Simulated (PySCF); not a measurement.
Gas-phase reaction: (CH₃)₂SiH₂ + Si(CH₃)₄ ⇌ 2 (CH₃)₃SiH

Energies from PySCF, thermal terms from the rigid-rotor harmonic-oscillator model, ideal gas at 1 bar. † marks an energy on the PBE0/def2-TZVP geometry and frequencies; other levels use their own. MP2 and CCSD(T) freeze the core. All species are closed-shell singlets. MP2 isn't extrapolated to the basis-set limit; its ΔH°(298 K) is 3.1 kJ in def2-SVP and 1.8 kJ in def2-TZVPP. CCSD(T) isn't extrapolated to the basis-set limit. The harmonic model lacks anharmonicity and excited electronic states, which grow with temperature; levels with a mode under 35 cm⁻¹ are left out. Internal rotation in (CH₃)₂SiH₂, Si(CH₃)₄, (CH₃)₃SiH is treated as a harmonic vibration of one conformer, which makes the entropy rough.

ΔH° and ΔS° at 298 K: BLYP/def2-TZVP† -1 kJ, 9 J/K; CCSD(T)/def2-SVP† 3 kJ, 9 J/K; HF/def2-TZVP† 0 kJ, 9 J/K; MP2/def2-SVP† 3 kJ, 9 J/K; MP2/def2-TZVPP† 2 kJ, 9 J/K; PBE/def2-SVP 1 kJ, 9 J/K.

With the heat capacities included, give log10 K (1 bar) at 500, 1200, 1400, 1600, 1800 K from BLYP/def2-TZVP†, CCSD(T)/def2-SVP†, HF/def2-TZVP†, MP2/def2-SVP†, MP2/def2-TZVPP†, PBE/def2-SVP.


```csv
T (K),BLYP/def2-TZVP†,CCSD(T)/def2-SVP†,HF/def2-TZVP†,MP2/def2-SVP†,MP2/def2-TZVPP†,PBE/def2-SVP
500,0.5,0.2,0.5,0.1,0.3,0.4
1200,0.5,0.3,0.5,0.3,0.4,0.4
1400,0.5,0.3,0.5,0.3,0.4,0.4
1600,0.5,0.3,0.4,0.3,0.4,0.4
1800,0.5,0.3,0.4,0.3,0.4,0.4
```
